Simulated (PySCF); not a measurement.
Gas-phase reaction: 2 Ge3H8 + 4 HCl ⇌ GeCl4 + 5 GeH4

Energies from PySCF, thermal terms from the rigid-rotor harmonic-oscillator model, ideal gas at 1 bar. † marks an energy on the PBE0/def2-TZVP geometry and frequencies; other levels use their own. MP2 freezes the core. 6-31G* has spherical d functions here. All species are closed-shell singlets. Ge: all electrons, no relativistic terms. MP2 isn't extrapolated to the basis-set limit.

MP2/def2-SVP† gives ΔH°(298 K) = -179 kJ.

Problem. What do ωB97X-V/def2-TZVP†, HF/6-31G*, r2SCAN/def2-TZVP† give?

Solution. ωB97X-V/def2-TZVP†: -171 kJ; HF/6-31G*: -217 kJ; r2SCAN/def2-TZVP†: -161 kJ. For scale, ΔH°(298 K) is -179 kJ at this level, -167 kJ at ωB97M-V/def2-TZVP†, and runs from -220 to -129 kJ over the 18 levels computed.
